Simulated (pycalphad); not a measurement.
Computed with pycalphad from the COST 507 light-alloy database (1999), at 1 atm. These are 1990s assessments: newer ones move some temperatures and phases.

Molar enthalpy of Al-6.28Zn-0.44Sn (at.%) in equilibrium (SER reference):

```
T (K)  H (kJ/mol)                     phases
-----  ----------  -------------------------
1100        34.61                     liquid
1060        33.34                     liquid
1020        32.07                     liquid
980         30.81                     liquid
940         29.54                     liquid
920         28.90                     liquid
900         24.50               liquid + fcc
860         17.43               fcc + liquid
820         15.56               fcc + liquid
780         14.20               fcc + liquid
740         12.94               fcc + liquid
700         11.73               fcc + liquid
660         10.55               fcc + liquid
620          9.40               fcc + liquid
580          8.27               fcc + liquid
540          7.15               fcc + liquid
500          6.06               fcc + liquid
460          4.80  fcc + hcp (Zn) + bct (Sn)
440          4.14  fcc + hcp (Zn) + bct (Sn)
420          3.51  fcc + hcp (Zn) + bct (Sn)
380          2.31  fcc + hcp (Zn) + bct (Sn)
```

Cooling from 920 K to 460 K, across the freezing range, releases 24.1 kJ/mol, or 809 J/g. The slope is 32 J/(mol K) in the liquid and 33 J/(mol K) just below the solidus, where it includes any heat of precipitation. Liquidus 907 K, solidus 471 K. Changes were sought between steps of 20 K, so a narrower field can be missed.
